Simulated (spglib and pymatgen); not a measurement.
SbRh₃: cubic, a = 3.9289 Å, b = 3.9289 Å, c = 3.9289 Å, α = 90.00°, β = 90.00°, γ = 90.00°.

**Question.** Give the spacings of the planes (1 -1 2) and (212) and the angle between them.

**Answer.** d(1 -1 2) = 1.604 Å, d(212) = 1.310 Å, angle between normals 47.1°; both lie in the zone [-4 2 3].

**Question.** Give the spacings of the planes (3 1 -1) and (301) and the angle between them.

**Answer.** d(3 1 -1) = 1.185 Å, d(301) = 1.242 Å, angle between normals 40.3°; both lie in the zone [1 -6 -3].

**Question.** Compute d for (2 3 -1) and (313) and their interplanar angle.

**Answer.** d(2 3 -1) = 1.050 Å, d(313) = 0.901 Å, angle between normals 68.4°; both lie in the zone [10 -9 -7].

The structure is the DFT-relaxed one (GGA, GGA+U or r2SCAN) of Materials Project entry mp-973342. (spglib and pymatgen; tolerance 0.01 Å.)
